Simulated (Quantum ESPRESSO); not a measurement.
**Worked example: self-consistent single point of MoSi2 (I4/mmm, 3 atoms in the cell) in Quantum ESPRESSO**

Method: PBE, GBRV 1.5 ultrasoft (PBE) pseudopotentials (plane waves; Quantum ESPRESSO 7.5).

Input as run:

```fortran
&CONTROL
  calculation = 'scf',
  prefix = 'scf',
  outdir = './out',
  pseudo_dir = './',
  tprnfor = .true.,
  tstress = .true.,
/
&SYSTEM
  ibrav = 0,
  nat = 3,
  ntyp = 2,
  ecutwfc = 40,
  ecutrho = 320,
  occupations = 'smearing',
  smearing = 'gaussian',
  degauss = 0.0073499,
/
&ELECTRONS
  conv_thr = 1.0d-10,
  mixing_beta = 0.7,
/
ATOMIC_SPECIES
Si    28.0850  si_pbe_v1.uspp.F.UPF
Mo    95.9500  mo_pbe_v1.uspp.F.UPF
CELL_PARAMETERS {angstrom}
  -1.59697500     1.59697500     3.90537500
   1.59697500    -1.59697500     3.90537500
   1.59697500     1.59697500    -3.90537500
ATOMIC_POSITIONS {crystal}
Si    0.66500000    0.66500000    0.00000000
Si    0.33500000    0.33500000    0.00000000
Mo    0.00000000    0.00000000    0.00000000
K_POINTS {automatic}
7 7 7  0 0 0
```

Output (repeated stretches shortened):

```
     Message from routine setup:
     using ibrav=0 with symmetry is DISCOURAGED, use correct ibrav instead
     G-vector sticks info
     --------------------
     sticks:   dense  smooth     PW     G-vecs:    dense   smooth      PW
     Sum        1611     805    257                26075     9213    1693

     bravais-lattice index     =            0
     lattice parameter (alat)  =       8.5253  a.u.
     unit-cell volume          =     268.8534 (a.u.)^3
     number of atoms/cell      =            3
     number of atomic types    =            2
     number of electrons       =        22.00
     number of Kohn-Sham states=           15
     kinetic-energy cutoff     =      40.0000  Ry
     charge density cutoff     =     320.0000  Ry
     scf convergence threshold =      1.0E-10
     mixing beta               =       0.7000
     number of iterations used =            8  plain     mixing
     Exchange-correlation= SLA  PW   PBE  PBE
                           (   1   4   3   4   0   0   0)

     crystal axes: (cart. coord. in units of alat)
               a(1) = (  -0.353988   0.353988   0.865671 )
               a(2) = (   0.353988  -0.353988   0.865671 )
               a(3) = (   0.353988   0.353988  -0.865671 )

     reciprocal axes: (cart. coord. in units 2 pi/alat)
               b(1) = (  0.000000  1.412479  0.577587 )
               b(2) = (  1.412479  0.000000  0.577587 )
               b(3) = (  1.412479  1.412479  0.000000 )

     ./si_pbe_v1.uspp.F.UPF
     Pseudo is Ultrasoft + core correction, Zval =  4.0
     Using radial grid of  899 points,  6 beta functions with:
     Q(r) pseudized with  8 coefficients,  rinner =    0.900   0.900   0.900
                                                       0.900   0.900

     ./mo_pbe_v1.uspp.F.UPF
     Pseudo is Ultrasoft + core correction, Zval = 14.0
     Using radial grid of  889 points,  6 beta functions with:
     Q(r) pseudized with  6 coefficients,  rinner =    1.000   1.000   1.000
                                                       1.000   1.000

     atomic species   valence    mass     pseudopotential
     Si                4.00    28.08500     Si( 1.00)
     Mo               14.00    95.95000     Mo( 1.00)

     16 Sym. Ops., with inversion, found

   Cartesian axes

     site n.     atom                  positions (alat units)
         1        Si     tau(   1) = (   0.0000000   0.0000000   1.1513419  )
         2        Si     tau(   2) = (   0.0000000   0.0000000   0.5799993  )
         3        Mo     tau(   3) = (   0.0000000   0.0000000   0.0000000  )

     number of k points=    40  Gaussian smearing, width (Ry)=  0.0073
                       cart. coord. in units 2pi/alat
        k(    1) = (   0.0000000   0.0000000   0.0000000), wk =   0.0058309
        k(    2) = (   0.2017827   0.2017827   0.0000000), wk =   0.0233236
        k(    3) = (   0.4035654   0.4035654   0.0000000), wk =   0.0233236
   [... 37 lines left out ...]

     Dense  grid:    26075 G-vectors     FFT dimensions: (  50,  50,  50)

     Smooth grid:     9213 G-vectors     FFT dimensions: (  36,  36,  36)

     Initial potential from superposition of free atoms

     starting charge      21.9976, renormalised to      22.0000

     Self-consistent Calculation

     iteration #  1     ecut=    40.00 Ry     beta= 0.70
     Davidson diagonalization with overlap
     ethr =  1.00E-02,  avg # of iterations =  3.2

     Threshold (ethr) on eigenvalues was too large:
     Diagonalizing with lowered threshold

     Davidson diagonalization with overlap
     ethr =  3.11E-04,  avg # of iterations =  2.6

     total energy              =    -158.62167664 Ry
     estimated scf accuracy    <       0.06344768 Ry

     iteration #  2     ecut=    40.00 Ry     beta= 0.70
     Davidson diagonalization with overlap
     ethr =  2.88E-04,  avg # of iterations =  2.7

     total energy              =    -158.61732321 Ry
     estimated scf accuracy    <       0.09405188 Ry

     iteration #  3     ecut=    40.00 Ry     beta= 0.70
     Davidson diagonalization with overlap
     ethr =  2.88E-04,  avg # of iterations =  2.7

     total energy              =    -158.63926235 Ry
     estimated scf accuracy    <       0.00634905 Ry

   [... 3 blocks of this kind left out ...]

     iteration #  7     ecut=    40.00 Ry     beta= 0.70
     Davidson diagonalization with overlap
     ethr =  4.86E-10,  avg # of iterations =  5.0

     total energy              =    -158.64027123 Ry
     estimated scf accuracy    <       0.00000003 Ry

     iteration #  8     ecut=    40.00 Ry     beta= 0.70
     Davidson diagonalization with overlap
     ethr =  1.25E-10,  avg # of iterations =  2.0

     End of self-consistent calculation

          k = 0.0000 0.0000 0.0000 (  1147 PWs)   bands (ev):

   -44.4960 -18.6454 -18.5674 -18.5674   2.7382   9.7919  12.8518  13.1453
    13.5850  13.5850  16.6012  19.4332  19.7659  19.7660  20.3764

          k = 0.2018 0.2018 0.0000 (  1145 PWs)   bands (ev):

   -44.4889 -18.6357 -18.6155 -18.6092   3.3631  10.3041  11.6321  12.3153
    13.3328  14.7520  14.8338  18.5184  19.5944  19.9996  20.0039

   [... 38 blocks of this kind left out ...]

     the Fermi energy is    16.2590 ev

!    total energy              =    -158.64027123 Ry
     estimated scf accuracy    <          4.2E-11 Ry
     smearing contrib. (-TS)   =      -0.00011440 Ry
     internal energy E=F+TS    =    -158.64015683 Ry

     The total energy is F=E-TS. E is the sum of the following terms:
     one-electron contribution =     -34.26452499 Ry
     hartree contribution      =      29.85755308 Ry
     xc contribution           =     -28.36935628 Ry
     ewald contribution        =    -125.86382863 Ry

     convergence has been achieved in   8 iterations

     Forces acting on atoms (cartesian axes, Ry/au):

     atom    1 type  1   force =     0.00000000    0.00000000    0.00137158
     atom    2 type  1   force =     0.00000000    0.00000000   -0.00137158
     atom    3 type  2   force =     0.00000000    0.00000000    0.00000000

     Total force =     0.001940     Total SCF correction =     0.000003

          total   stress  (Ry/bohr**3)                   (kbar)     P=       45.75
   0.00028882   0.00000000   0.00000000           42.49        0.00        0.00
   0.00000000   0.00028882   0.00000000            0.00       42.49        0.00
  -0.00000000  -0.00000000   0.00035530           -0.00       -0.00       52.27

   JOB DONE.
```

The run converged in 8 iterations.

The starting cell has typed, rounded lattice constants, without a prior relaxation at this level. Its lattice was rescaled by up to half a per cent. Spin polarisation is off. With a pressure of about 5 GPa the cell is away from its equilibrium volume at this level.
